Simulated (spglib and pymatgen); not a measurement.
Simulated powder pattern, Fe Kα, λ = 1.93735 Å (kinematic, ideal powder, no thermal factors, no anomalous dispersion; the 14 strongest lines at most, above 1 %, up to 2θ = 90°):

```csv
2θ (°),I/Imax (%)
17.01,59
19.34,11
20.20,18
22.44,14
25.87,9.2
34.34,11
41.11,50
41.20,100
58.65,32
58.84,16
60.52,15
60.56,30
75.78,15
89.45,9.7
```

Q: To which candidate does the pattern belong?
A. Na2ZrS3, C2/m (No. 12), a = 6.6530 Å, b = 11.5336 Å, c = 6.9221 Å, α = γ = 90.00°, β = 108.91°
B. NaYS2, R-3m, hexagonal axes (No. 166), a = b = 3.9755 Å, c = 19.8026 Å, α = β = 90.00°, γ = 120.00°
C. NaLaS2, I4₁/amd, origin choice 1 (No. 141), a = b = 5.7934 Å, c = 12.1599 Å, α = β = γ = 90.00°
D. ZrSiS, P4/nmm, origin choice 1 (No. 129), a = b = 3.5543 Å, c = 8.1176 Å, α = β = γ = 90.00°

A: A, Na2ZrS3, C2/m (No. 12), a = 6.6530 Å, b = 11.5336 Å, c = 6.9221 Å, α = γ = 90.00°, β = 108.91°

Other candidates: ZrSiS, DFT-relaxed, Materials Project mp-3938; NaLaS2, DFT-relaxed, Materials Project mp-675230; NaYS2, DFT-relaxed, Materials Project mp-10226.

Structure: Materials Project mp-1210267, relaxed with DFT. (spglib and pymatgen; tolerance 0.01 Å.)
